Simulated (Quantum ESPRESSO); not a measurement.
Field gradients of Rb2NaInI6 from PBE PAW (JTH datasets; density from pw.x of a modified build of Quantum ESPRESSO, gradients reconstructed from it by a script). The input of pw.x:

```
&CONTROL
  calculation = 'scf'
  prefix = 'x'
  pseudo_dir = './pseudo'
  outdir = './out'
  tprnfor = .true.
/
&SYSTEM
  ibrav = 0
  nat = 10
  ntyp = 4
  ecutwfc = 60
  ecutrho = 240
  occupations = 'fixed'
  nbnd = 45
/
&ELECTRONS
  conv_thr = 1e-11
/
ATOMIC_SPECIES
Rb 85.468 Rb.GGA_PBE-JTH.UPF
Na 22.990 Na.GGA_PBE-JTH.UPF
In 114.818 In.GGA_PBE-JTH.UPF
I 126.904 I.GGA_PBE-JTH.UPF
CELL_PARAMETERS angstrom
    0.000000000000     6.093500000000     6.093500000000
    6.093500000000     0.000000000000     6.093500000000
    6.093500000000     6.093500000000     0.000000000000
ATOMIC_POSITIONS crystal
Rb     0.750000000000     0.750000000000     0.750000000000
Rb     0.250000000000     0.250000000000     0.250000000000
Na     0.500000000000     0.500000000000     0.500000000000
In     0.000000000000     0.000000000000     0.000000000000
I      0.758470000000     0.241530000000     0.241530000000
I      0.241530000000     0.758470000000     0.758470000000
I      0.241530000000     0.758470000000     0.241530000000
I      0.758470000000     0.241530000000     0.758470000000
I      0.241530000000     0.241530000000     0.758470000000
I      0.758470000000     0.758470000000     0.241530000000
K_POINTS automatic
3 3 3 0 0 0
```
Geometry: a computed entry of the Materials Project; it was not checked against measured cells. It is Rb2NaInI6 in Fm-3m; whether this form has been observed was not checked. Stability against distortions was not tested.

Vzz is the sum of three terms, each taken along its main axis: the smooth valence density, the ions (nucleus and frozen core) with the augmentation charges of all other spheres, and the all-electron minus smooth density in the atom's own sphere. The split hangs on the datasets.  Cores are frozen. I had no test against all-electron runs. Spin–orbit coupling is left out, a limit on I.

```json
[
 {"site": "I (atoms 5, 6, 7, 8, 9, 10)", "smooth valence density": "-0.076", "ions and other spheres": "0.121", "own sphere": "___", "Vzz (a.u.)": "___"}
]
```

Q: Fill in the missing entries.

A: 
- I (atoms 5, 6, 7, 8, 9, 10), own sphere: 4.357
- I (atoms 5, 6, 7, 8, 9, 10), Vzz (a.u.): 4.401
